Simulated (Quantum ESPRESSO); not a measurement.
A self-consistent single point of NiSi2 (I4mm, 3 atoms in the cell) with Quantum ESPRESSO.

Method of the run: PBE, PSlibrary ultrasoft (PBE) pseudopotentials (plane waves; Quantum ESPRESSO).

```xyz
3
Lattice="0.0000 2.6969 2.6969 2.6969 0.0000 2.6969 2.6969 2.6969 0.0000" Properties=species:S:1:pos:R:3 pbc="T T T"
Si     1.3484     1.3484     1.3484
Si     4.0453     4.0453     4.0453
Ni     0.0000     0.0000     0.0500
```

Reference input (self-consistent single point, DFT, PBE, plane waves, PSlibrary ultrasoft (PBE) pseudopotentials): ecutwfc = 50 Ry; ecutrho = 300 Ry; occupations = smearing; smearing = gauss; degauss = 0.0073499 Ry; potentials = {Si: Si.pbe-n-rrkjus_psl.1.0.0.UPF, Ni: Ni.pbe-n-rrkjus_psl.1.0.0.UPF}; K_POINTS = automatic 7 7 7 0 0 0; conv_thr = 1e-10 Ry; mixing_beta = 0.7. This run's input differs from it in these lines:

```diff
@@ -15,3 +15,3 @@
     smearing = 'gauss'
-    degauss = 0.0073499
+    degauss = 0.02205
 /
@@ -29,3 +29,3 @@
 K_POINTS automatic
-7 7 7  0 0 0
+17 17 17  0 0 0
 CELL_PARAMETERS angstrom
```

Output, abridged:

```
     Self-consistent Calculation

     iteration #  1     ecut=    50.00 Ry     beta= 0.70

     total energy              =    -123.25591514 Ry
     estimated scf accuracy    <       0.36423790 Ry

     iteration #  2     ecut=    50.00 Ry     beta= 0.70

     total energy              =    -122.50688648 Ry
     estimated scf accuracy    <       9.97376740 Ry

     iteration #  3     ecut=    50.00 Ry     beta= 0.70

     total energy              =    -123.49104342 Ry
     estimated scf accuracy    <       0.01447700 Ry

   [... 7 blocks of this kind left out ...]

     iteration # 11     ecut=    50.00 Ry     beta= 0.70

     total energy              =    -123.49618196 Ry
     estimated scf accuracy    <          3.1E-10 Ry

     iteration # 12     ecut=    50.00 Ry     beta= 0.70
     End of self-consistent calculation

     Number of k-points >= 100: set verbosity='high' to print the bands.

     the Fermi energy is    12.1275 ev

!    total energy              =    -123.49618196 Ry
     estimated scf accuracy    <          1.3E-11 Ry
     smearing contrib. (-TS)   =      -0.00286458 Ry
     internal energy E=F+TS    =    -123.49331738 Ry

     convergence has been achieved in  12 iterations

     Forces acting on atoms (cartesian axes, Ry/au):

     atom    1 type  1   force =     0.00000000    0.00000000    0.01030825
     atom    2 type  1   force =     0.00000000    0.00000000    0.01030825
     atom    3 type  2   force =     0.00000000    0.00000000   -0.02061650

     Total force =     0.025250     Total SCF correction =     0.000000

          total   stress  (Ry/bohr**3)                   (kbar)     P=       44.17
   0.00030398   0.00000000   0.00000000           44.72        0.00        0.00
   0.00000000   0.00030398   0.00000000            0.00       44.72        0.00
   0.00000000   0.00000000   0.00029290            0.00        0.00       43.09

   JOB DONE.
```

The run converged in 12 iterations. Against the reference run the free energy stays essentially unchanged (within 1 meV/atom), the pressure goes from 4.18 to 4.42 GPa and the largest force hardly changes (0.535 to 0.530 eV/Å).

The starting cell has typed, rounded lattice constants, without a prior relaxation at this level. Its lattice was rescaled by up to half a per cent. One atom was moved a little off its site on purpose. Spin polarisation is off. With a pressure of about 4 GPa the cell is away from its equilibrium volume at this level.

Cost on one core of a shared machine: roughly 4 min.
